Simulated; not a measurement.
**Input and output of a self-consistent single point for Fe (Im-3m, 1 atom in the cell) (unnamed code)**

Computed with PBE (plane waves, PAW; the unnamed code).

The input file:

Input for the unnamed code:
```yaml
crystal:
  lattice:
    - [-1.413197, 1.413197, 1.413197]
    - [1.413197, -1.413197, 1.413197]
    - [1.413197, 1.413197, -1.413197]
  atoms:
    - { symbol: Fe, position: [0.000000, 0.000000, 0.000000], spin: 4.0 }
basis:
  ecutwfc: 420.0
kpoints:
  mp_grid: { grid: [16, 16, 16] }
hamiltonian:
  xc: pbe
  pseudopotentials: { kind: paw }
magnetization:
  spin_polarized: true
scf:
  occupations: { method: fermi_dirac, width: 0.1 }
output:
  forces: true
  eigenvalues: true
  stress: true
```

The program printed (abridged):

```
WARN dft: RAYON_NUM_THREADS=1 ignored (pool sized by the plan → 1); use --threads N
Pseudopotentials: kind: paw
Pseudopotential: Fe, paw, valence charge 16
Crystal: 1 atoms, lattice volume = 11.289 Å³
Basis set: ecut = 420 eV, 225 PW (Γ), exchange–correlation on 36×36×36 points (8 copies of the dense FFT grid, shifted against one another)
Bands: 14, of which v1, the nominal top of the filled ones, is band 8 counted from 1 (7 counted from 0)
Symmetry: 48 space group operations
Space group: Im-3m (ITA 229), of the structure as read, at distance tolerance 2.2e-5 Å
Magnetic group: BNS 229.140 (UNI 1642), of the structure as read, at distance tolerance 2.2e-5 Å
k-points: 145 of 4096
Initial density: superposition of atomic densities (chi_scale 0.1, normalization cell)
Starting moments: Σ|m| = 4 μB on 1 of 1 site
Initial wavefunctions: pseudopotential atomic-orbital guess
Eigensolver: davidson
Functional: x = pbe(κ = 0.804, μ = 0.2195149727645171), c = pbe(β = 0.06672455060314922)
SCF iter   1: F=—  HF=-4480.988492 eV  |F-HF|=—  |Δ(HF+E_count)|=         —  Δρ=2.44e-1 (↑2.44e-1 ↓1.19e-1)  dr2=1.62e0  dr2_m=3.25e0  M=2.160 μB ∫|m|=2.192 μB  β_m=0.30  ethr=3.10e-3  ⟨swp⟩=4.7  Hψ=19326  notcnv=0
Mixer restart at iter 1: flushing history
all-band conjugate gradients solve this SCF's bands
preconditioner: auto → none
SCF iter   2: F=—  HF=-4479.986959 eV  |F-HF|=—  |Δ(HF+E_count)|=    1.00e0  Δρ=1.03e-1 (↑8.03e-2 ↓1.03e-1)  dr2=4.29e-2  dr2_m=8.58e-1  M=2.349 μB ∫|m|=2.408 μB  β_m=0.38  ethr=3.10e-3  ⟨swp⟩=3.1  Hψ=10229  notcnv=0  defer=138
SCF iter   3: F=—  HF=-4480.380089 eV  |F-HF|=—  |Δ(HF+E_count)|=   3.93e-1  Δρ=8.17e-2 (↑8.17e-2 ↓5.55e-2)  dr2=6.68e-2  dr2_m=4.78e-1  M=2.200 μB ∫|m|=2.275 μB  β_m=0.46  ethr=2.68e-4  ⟨swp⟩=2.6  Hψ=9055  notcnv=0  defer=139
SCF iter   4: F=—  HF=-4480.497419 eV  |F-HF|=—  |Δ(HF+E_count)|=   1.17e-1  Δρ=6.33e-3 (↑6.33e-3 ↓4.83e-3)  dr2=1.15e-2  dr2_m=2.60e-4  M=2.173 μB ∫|m|=2.281 μB  β_m=0.71  ethr=2.68e-4  ⟨swp⟩=1.9  Hψ=6414  notcnv=0  defer=135
SCF iter   5: F=—  HF=-4480.499408 eV  |F-HF|=—  |Δ(HF+E_count)|=   1.99e-3  Δρ=1.05e-3 (↑8.81e-4 ↓1.05e-3)  dr2=1.18e-5  dr2_m=9.26e-5  M=2.155 μB ∫|m|=2.265 μB  β_m=0.78  ethr=7.20e-5  ⟨swp⟩=1.3  Hψ=4673  notcnv=0  defer=139
SCF iter   6: F=—  HF=-4480.499402 eV  |F-HF|=—  |Δ(HF+E_count)|=   6.07e-6  Δρ=6.91e-4 (↑6.91e-4 ↓1.91e-4)  dr2=5.41e-5  dr2_m=8.06e-6  M=2.151 μB ∫|m|=2.263 μB  β_m=0.89  ethr=7.37e-8  ⟨swp⟩=2.0  Hψ=6660  notcnv=0  defer=140
SCF iter   7: F=—  HF=-4480.499415 eV  |F-HF|=—  |Δ(HF+E_count)|=   1.33e-5  Δρ=7.75e-5 (↑7.75e-5 ↓4.11e-5)  dr2=2.50e-7  dr2_m=3.15e-7  M=2.152 μB ∫|m|=2.263 μB  β_m=0.94  ethr=7.37e-8  ⟨swp⟩=2.1  Hψ=6208  notcnv=0  defer=139
SCF iter   8: F=—  HF=-4480.499415 eV  |F-HF|=—  |Δ(HF+E_count)|=   7.09e-8  Δρ=1.40e-5 (↑1.40e-5 ↓4.18e-6)  dr2=1.44e-8  dr2_m=6.44e-9  M=2.152 μB ∫|m|=2.263 μB  β_m=0.97  ethr=1.57e-9  ⟨swp⟩=2.6  Hψ=5805  notcnv=0  defer=139
SCF iter   9: F=-4480.499415 eV  HF=-4480.499415 eV  |F-HF|=1.10e-9  |Δ(HF+E_count)|=  9.46e-11  Δρ=3.54e-6 (↑3.54e-6 ↓7.66e-7)  dr2=1.34e-9  dr2_m=2.12e-10  M=2.152 μB ∫|m|=2.263 μB  ethr=9.02e-11  ⟨swp⟩=3.9  Hψ=13747  notcnv=0
SCF 1 converged in 9 iterations: F = -4480.499415 eV  dr2 = 1.34e-9
SCF converged after 9 iterations
Magnetization: 2.1518 μB (9.0759 up, 6.9241 down)
Absolute magnetization: 2.2635 μB (∫|ρ↑−ρ↓|, with the PAW one-centre terms)
Spin contamination: 0.0360 ħ² per cell (⟨S²⟩ above its minimum at these occupations)
Per-site moments (μB) at R_I (Å): [(2.196154598587061, 1.009688214605365)]
Free energy (F): -4480.499415 eV
Harris-Foulkes:  -4480.499415 eV  (|F-HF|=1.10e-9)
Internal energy: -4480.466604 eV  (E = F + TS)
E sigma→0 (E₀):  -4480.483009 eV
Entropy (-TS):   -0.032811 eV (-32.811 meV/atom)
Fermi energy:    18.706002 eV
--- Per-component energies (eV) ---
  E_band       = -209.496694
  E_kinetic    = 350.746124
  E_local      = -2056.236194  (includes V_loc(G=0)·N_el)
  E_nonlocal   = 218.265953
  E_hartree    = 864.167387
  E_xc         = -118.011077
  E_vxc        = -151.971383  (∫ρ·V_xc dr)
  E_paw        = -1366.174383  (= ΣΔE_a)
  E_vpaw       = -298.639108  (= ΣTr[D̂ρ^β])
  E_aug_tail   = 0.000959  (compensation charges beyond the density's cutoff)
  E_ewald      = -2373.225371
  E_smearing   = -0.032811  (= −TS)
  E_closure    = -0.000000  (closes the sum)
  Σ components = -4480.499415   (vs F -4480.499415, Δ=0.00e0)
--- Forces (eV/Å), atoms counted from 1 ---
  atom   1  Fe    -0.00000000    -0.00000000     0.00000000
  max |Σ_I F_I| component: 7.40e-32 eV/Å
--- Stress (GPa, compression-positive) ---
        1.162039      -0.000000       0.000000
       -0.000000       1.162039       0.000000
        0.000000       0.000000       1.162039
  P = ⅓ Tr σ = 1.1620 GPa (11.620 kbar)
  The stress holds the Pulay correction. Without it, at fixed plane waves, as pw.x and ABINIT print it: P = 1.0644 GPa
--- Band table (eV; the first three rows and the last of 290) ---
  k-point 0 ↑: bands = ["-69.3937", "-35.1820", "-35.1820", "-35.1820", "10.1108", "16.3808", "16.3808", "16.3808", "17.6061", "17.6061", "43.0930", "43.0930", "43.0930", "48.6090"]
  k-point 1 ↑: bands = ["-69.3906", "-35.1984", "-35.1874", "-35.1820", "10.2744", "16.3355", "16.3769", "16.4692", "17.5609", "17.6097", "42.1650", "42.8979", "43.0230", "47.9581"]
  k-point 2 ↑: bands = ["-69.3817", "-35.2451", "-35.2029", "-35.1820", "10.7519", "16.2081", "16.3478", "16.7262", "17.4648", "17.6216", "40.0040", "42.1636", "42.8500", "46.7686"]
  k-point 144 ↓: bands = ["-66.6425", "-32.9577", "-32.9577", "-32.9577", "15.5765", "15.5765", "20.9973", "20.9973", "20.9973", "28.8136", "28.8136", "28.8136", "35.4365", "35.4365"]
```

The run converged in 9 iterations.

The starting cell comes from a database of computed structures (which also holds hypothetical and non-ambient phases and stackings), without a prior relaxation at this level. Its lattice was rescaled by a random factor within 2.5 % of one. With one magnetic atom in the cell only a parallel order is possible. The unnamed code's pressure includes its estimate of the finite-basis (Pulay) stress.
